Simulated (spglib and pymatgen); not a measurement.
Space group Fd-3m, origin choice 1 (No. 227); a = 14.762 Å, b = 14.762 Å, c = 14.762 Å, α = 90.00°, β = 90.00°, γ = 90.00°

```
atom  site  symmetry       x       y       z
----  ----  --------  ------  ------  ------
Li     16d      .-3m  0.6250  0.6250  0.6250
Sr     32e       .3m  0.3464  0.3464  0.3464
C      16c      .-3m  0.1250  0.1250  0.1250
Br     48f      2.mm  0.0000  0.0000  0.3041
N      32e       .3m  0.0767  0.0767  0.0767
```

Q: Describe the stacking of atomic layers parallel to (110) and the surface mesh of an ideal cut.

A: Surface mesh 10.439 Å × 14.762 Å, angle 90.0°, area 154.10 Å². The stacking repeats (up to a lateral shift) every 5.219 Å. Layers (atoms within 0.1 Å grouped), per mesh:

| layer | height (Å) | atoms | gap to next (Å) |
|---|---|---|---|
| 1 | 0.00 | N2 | 0.43 |
| 2 | 0.43 | Sr2 Br4 | 0.58 |
| 3 | 1.01 | C2 Li2 | 0.58 |
| 4 | 1.58 | Br4 Sr2 | 0.43 |
| 5 | 2.02 | N2 | 1.60 |
| 6 | 3.62 | Br4 C2 Li2 N4 Sr4 | 1.60 |

The structure is the DFT-relaxed one (GGA, GGA+U or r2SCAN) of Materials Project entry mp-569782. Worked out with spglib and pymatgen to 0.01 Å.
